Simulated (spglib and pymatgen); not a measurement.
Space group P-3m1 (No. 164); a = b = 5.698 Å, c = 8.044 Å, α = β = 90.00°, γ = 120.00°

```csv
atom,site,symmetry,x,y,z
Rb,2d,3m.,0.6667,0.3333,0.2516
Rb,1a,-3m.,0.0000,0.0000,0.0000
Y,1b,-3m.,0.0000,0.0000,0.5000
P,2d,3m.,0.3333,0.6667,0.2727
O,2d,3m.,0.3333,0.6667,0.0850
O,6i,.m.,0.1860,0.3720,0.3397
```

### Question
List all atoms of the conventional cell.

### Answer
14 atoms, in fractional coordinates:

```tsv
atom	x	y	z
Rb	0.3333	0.6667	0.7484
Rb	0.6667	0.3333	0.2516
Rb	0.0000	0.0000	0.0000
Y	0.0000	0.0000	0.5000
P	0.3333	0.6667	0.2727
P	0.6667	0.3333	0.7273
O	0.3333	0.6667	0.0850
O	0.6667	0.3333	0.9150
O	0.1860	0.3720	0.3397
O	0.1860	0.8140	0.3397
O	0.3720	0.1860	0.6603
O	0.6280	0.8140	0.3397
O	0.8140	0.1860	0.6603
O	0.8140	0.6280	0.6603
```

Coordinates from mp-1209357 of the Materials Project (computed, not measured). (spglib and pymatgen; tolerance 0.01 Å.)
